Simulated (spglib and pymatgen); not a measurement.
Consider the following.

```xyz
10
Lattice="0.0000 4.8215 4.8215 4.8215 0.0000 4.8215 4.8215 4.8215 0.0000" Properties=species:S:1:pos:R:3 pbc="T T T"
K      4.8215     4.8215     4.8215
Cs     7.2322     7.2322     7.2322
Cs     2.4107     2.4107     2.4107
Sb     0.0000     0.0000     0.0000
F      2.2147     4.8215     4.8215
F      7.4282     4.8215     4.8215
F      4.8215     2.2147     4.8215
F      4.8215     7.4282     4.8215
F      4.8215     4.8215     2.2147
F      4.8215     4.8215     7.4282
```

Question: Reduce this cell to its standard setting and name the space group.

Answer: Cubic, point group m-3m, Pearson symbol cF40; the primitive cell holds 10 atoms. Sites, in one of the equivalent choices of origin:

Space group Fm-3m (No. 225); a = 9.6429 Å, b = 9.6429 Å, c = 9.6429 Å, α = 90.00°, β = 90.00°, γ = 90.00°

```tsv
atom	site	symmetry	x	y	z
K	4b	m-3m	0.5000	0.5000	0.5000
Cs	8c	-43m	0.2500	0.2500	0.2500
Sb	4a	m-3m	0.0000	0.0000	0.0000
F	24e	4m.m	0.0000	0.0000	0.2297
```

Structure: Materials Project mp-1111020, relaxed with DFT. (spglib and pymatgen; tolerance 0.01 Å.)
